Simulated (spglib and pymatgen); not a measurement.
## Nb2Bi2PbO9 structure problem

Space group Cmc2₁ (No. 36); a = 25.3677 Å, b = 5.6575 Å, c = 5.7005 Å, α = β = γ = 90.00°

| atom | site | symmetry | x | y | z |
|---|---|---|---|---|---|
| Nb | 8b | 1 | 0.0850 | 0.2486 | 0.2681 |
| Bi | 8b | 1 | 0.2993 | 0.2154 | 0.1891 |
| Pb | 4a | m.. | 0.0000 | 0.2456 | 0.7455 |
| O | 8b | 1 | 0.1576 | 0.3213 | 0.3081 |
| O | 8b | 1 | 0.0699 | 0.4756 | 0.0281 |
| O | 8b | 1 | 0.0879 | 0.0313 | 0.5786 |
| O | 8b | 1 | 0.2485 | 0.0176 | 0.4795 |
| O | 4a | m.. | 0.0000 | 0.2006 | 0.3156 |

Primitive lattice vectors (Å):
```
12.6838  -2.8288   0.0000
12.6838   2.8288   0.0000
 0.0000   0.0000   5.7005
```

Q: Compute the reciprocal basis b1, b2, b3 (a_i·b_j = 2π δ_ij).

A: rows in 1/Å:
```
 0.2477  -1.1106   0.0000
 0.2477   1.1106   0.0000
 0.0000   0.0000   1.1022
```

Zone volume 0.6064 Å⁻³.

Q: Reduce the Γ-centred 6×6×6 Monkhorst–Pack mesh by symmetry and time reversal: how many points are left?

A: 52 of 216.

Coordinates from mp-583454 of the Materials Project (computed, not measured). Worked out with spglib and pymatgen to 0.01 Å.
